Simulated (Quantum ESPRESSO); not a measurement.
Quick settings and what they miss: MgZn₂O₃ (P1, 6 atoms in the cell)

Self-consistent single point.

```yaml
crystal:
  lattice:
    - [3.05260, 0.00000, 0.00000]
    - [-1.52630, 2.64363, 0.00000]
    - [0.00000, 0.00000, 7.45204]
  atoms:
    - { symbol: Mg, position: [0.98268, 0.00614, 0.99423] }
    - { symbol: Zn, position: [0.35425, 0.68541, 0.67100] }
    - { symbol: Zn, position: [0.66359, 0.32422, 0.33729] }
    - { symbol: O, position: [0.33558, 0.67034, 0.16081] }
    - { symbol: O, position: [0.66303, 0.33235, 0.83176] }
    - { symbol: O, position: [0.00086, 0.98154, 0.50492] }
```

Method of the run: LDA (PZ), GBRV 1.5 ultrasoft (LDA) pseudopotentials (plane waves; Quantum ESPRESSO).

Base settings: ecutwfc = 50 Ry; ecutrho = 250 Ry; occupations = fixed; potentials = {Mg: mg_lda_v1.4.uspp.F.UPF, Zn: zn_lda_v1.uspp.F.UPF, O: o_lda_v1.2.uspp.F.UPF}; K_POINTS = automatic 8 8 3 0 0 0; nbnd = 36; conv_thr = 1e-11 Ry; mixing_beta = 0.3.

Tight run (finer mesh or higher cutoff; not a proven limit): ecutwfc: 50 Ry → 70 Ry; ecutrho: 250 Ry → 350 Ry; conv_thr: 1e-11 Ry → 7.3e-11 Ry; K_POINTS: automatic 8 8 3 0 0 0 → automatic 11 11 5 0 0 0. It gave top of the valence band (on the code's own zero) 9.71 eV; gap on the k-point mesh 1.66 eV; pressure -12.45 GPa; largest force (vector length) 0.656 eV/Å.

Quick runs, as changes from the base:
- A: the base itself
- B: ecutwfc: 50 Ry → 30 Ry; ecutrho: 250 Ry → 150 Ry; occupations: fixed → smearing; nbnd: 36 → default; K_POINTS: automatic 8 8 3 0 0 0 → automatic 3 3 3 1 1 1; smearing: default → methfessel-paxton; degauss: default → 0.0099958 Ry
- C: ecutwfc: 50 Ry → 40 Ry; ecutrho: 250 Ry → 200 Ry; K_POINTS: automatic 8 8 3 0 0 0 → automatic 6 6 6 1 1 1
- D: ecutwfc: 50 Ry → 35 Ry; ecutrho: 250 Ry → 175 Ry; K_POINTS: automatic 8 8 3 0 0 0 → automatic 8 8 8 0 0 0
- E: ecutwfc: 50 Ry → 25 Ry; ecutrho: 250 Ry → 125 Ry; K_POINTS: automatic 8 8 3 0 0 0 → automatic 4 4 4 0 0 0
- F: ecutwfc: 50 Ry → 40 Ry; ecutrho: 250 Ry → 200 Ry; conv_thr: 1e-11 Ry → 7.3e-05 Ry; K_POINTS: automatic 8 8 3 0 0 0 → automatic 2 2 2 0 0 0

Dashes: time of E, F, under 30 s; pressure of F, not trusted under this conv_thr with d or f elements.

Gaps are read on each run's own mesh, which may miss the band edges.

The count of work is k-points × plane waves × bands × iterations; it is no time. Core times come from one kind of shared machine and are given to one figure; runs under 30 s give none.

The starting cell comes from a database of computed structures (which also holds hypothetical and non-ambient phases and stackings), without a prior relaxation at this level. Its atoms were displaced at random from the sites of space group no. 164. In the base run, with a pressure of about -13 GPa the cell is away from its equilibrium volume at this level.

```csv
run,energy less tight (meV/atom),pressure less tight (GPa),largest miss in a force vector (eV/Å),gap on the mesh less tight (eV),count of work / tight,core time / tight (rough)
A,8.0,-0.34,0.001,-0.001,0.21,0.2
B,320.7,-44.64,0.025,1.789,0.044,0.07
C,17.4,0.29,0.001,0.622,0.49,0.5
D,38.5,-5.17,0.002,0.000,0.33,0.3
E,2348.4,-221.49,0.053,0.028,0.025,–
F,287.8,–,0.335,-0.191,0.0057,–
```

Among the runs at the tight run's level, the energy misses run from 8.0 to 2348.4 meV/atom.
